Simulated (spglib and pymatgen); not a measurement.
## Sc2(Co7B2)3: one structure

Sc2(Co7B2)3: cubic, a = 10.5576 Å, b = 10.5576 Å, c = 10.5576 Å, α = 90.00°, β = 90.00°, γ = 90.00°.

Task: Compute d for (-2 3 2) and (-1 1 3) and their interplanar angle.

Result: d(-2 3 2) = 2.561 Å, d(-1 1 3) = 3.183 Å, angle between normals 36.4°; both lie in the zone [741].

Task: Give the spacings of the planes (3 -1 3) and (201) and the angle between them.

Result: d(3 -1 3) = 2.422 Å, d(201) = 4.721 Å, angle between normals 22.6°; both lie in the zone [-1 3 2].

Task: Compute d for (-2 3 0) and (102) and their interplanar angle.

Result: d(-2 3 0) = 2.928 Å, d(102) = 4.721 Å, angle between normals 104.4°; both lie in the zone [6 4 -3].

Structure: Materials Project mp-1193429, relaxed with DFT. Analysis: spglib and pymatgen, 0.01 Å.
